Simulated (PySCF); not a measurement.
Be₃.

```xyz
3

Be    -1.2628     0.0000     0.0000
Be     0.6314    -1.0936     0.0000
Be     0.6314     1.0936     0.0000
```

The structure is a stationary point at B3LYP-D3(BJ)/def2-TZVPD.

The numbers are results of PBE/pcSseg-2 (PySCF), not measurements. Non-relativistic, no solvent.

Computed absolute GIAO shielding of each atom: isotropic value and principal components (ppm):
```csv
atom,σ(iso),σ11,σ22,σ33,span
Be1,50.0,-57.9,69.8,138.2,196.1
Be2,50.0,-57.9,69.8,138.2,196.1
Be3,50.0,-57.9,69.8,138.2,196.1
```
